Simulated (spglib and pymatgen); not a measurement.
## CsInCl$_{3}$ in Fm-3m

Space group Fm-3m (No. 225); a = 11.0203 Å, b = 11.0203 Å, c = 11.0203 Å, α = 90.00°, β = 90.00°, γ = 90.00°

```json
[
 {"atom": "Cs", "site": "8c", "symmetry": "-43m", "x": "0.2500", "y": "0.2500", "z": "0.2500"},
 {"atom": "In", "site": "4b", "symmetry": "m-3m", "x": "0.5000", "y": "0.5000", "z": "0.5000"},
 {"atom": "In", "site": "4a", "symmetry": "m-3m", "x": "0.0000", "y": "0.0000", "z": "0.0000"},
 {"atom": "Cl", "site": "24e", "symmetry": "4m.m", "x": "0.0000", "y": "0.0000", "z": "0.2301"}
]
```

Problem. How many optical modes are there at Γ, of which symmetry, and which show in IR and Raman spectra?

Solution. Point group m-3m, 10 atoms in the primitive cell, 30 modes. Γ = A1g + Eg + T1g + 2T2g + 5T1u + T2u. Acoustic: T1u. IR active: 4T1u. Raman active: A1g + Eg + 2T2g. Silent: T1g + T2u. (Labels as in phonopy's character tables, standard setting.)

Coordinates from mp-1112961 of the Materials Project (computed, not measured). Worked out with spglib and pymatgen to 0.01 Å.
